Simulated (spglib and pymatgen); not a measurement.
**Y$_{2}$CdSe$_{4}$: one structure**

Space group Fd-3m, origin choice 1 (No. 227); a = b = c = 11.737 Å, α = β = γ = 90.00°

```
atom  site  symmetry       x       y       z
----  ----  --------  ------  ------  ------
Y      16c      .-3m  0.1250  0.1250  0.1250
Cd      8b      -43m  0.5000  0.5000  0.5000
Se     32e       .3m  0.3685  0.3685  0.3685
```

**Question.** With the formal charges Y +3, Cd +2, Se -2, give the electrostatic site potentials and the Ewald energy per formula unit.

**Answer.** Ewald energy -160.59 eV per Y2CdSe4 (-15494 kJ/mol). Potentials: Y (16c) -23.26 V, Cd (8b) -19.58 V, Se (32e) 17.80 V (zero of potential: the cell average). This is the point-charge term alone, without repulsion, polarisation or covalency.

The structure is the DFT-relaxed one (GGA, GGA+U or r2SCAN) of Materials Project entry mp-1104125. Worked out with spglib and pymatgen to 0.01 Å.
